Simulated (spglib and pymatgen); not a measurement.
```cif
data_As12Sr8Zn8
_chemical_formula_sum 'Sr8 Zn8 As12'
_space_group_name_H-M_alt 'C2/m'
_space_group_IT_number 12
_space_group_name_Hall '-C 2y'
_cell_length_a 16.28375
_cell_length_b 4.28388
_cell_length_c 11.96797
_cell_angle_alpha 90.000
_cell_angle_beta 126.304
_cell_angle_gamma 90.000
loop_
_atom_site_label
_atom_site_type_symbol
_atom_site_symmetry_multiplicity
_atom_site_Wyckoff_symbol
_atom_site_fract_x
_atom_site_fract_y
_atom_site_fract_z
_atom_site_occupancy
Sr1 Sr 4 i 0.26623 0.00000 0.66319 1
Sr2 Sr 4 i 0.39332 0.00000 0.04964 1
Zn1 Zn 4 i 0.03823 0.00000 0.31346 1
Zn2 Zn 4 i 0.41167 0.00000 0.34978 1
As1 As 4 i 0.07497 0.00000 0.12520 1
As2 As 4 i 0.15037 0.00000 0.79470 1
As3 As 4 i 0.39117 0.00000 0.54342 1
```

### Question
What layers does a cut along (010) meet, and what is the surface unit cell?

### Answer
Surface mesh 11.968 Å × 13.328 Å, angle 100.1°, area 157.05 Å². The stacking repeats (up to a lateral shift) every 2.142 Å. Layers (atoms within 0.1 Å grouped), per mesh:

```json
[
 {"layer": "1", "height (Å)": "0.00", "atoms": "As6 Sr4 Zn4", "gap to next (Å)": "2.14"}
]
```

Coordinates from mp-1104042 of the Materials Project (computed, not measured). (spglib and pymatgen; tolerance 0.01 Å.)
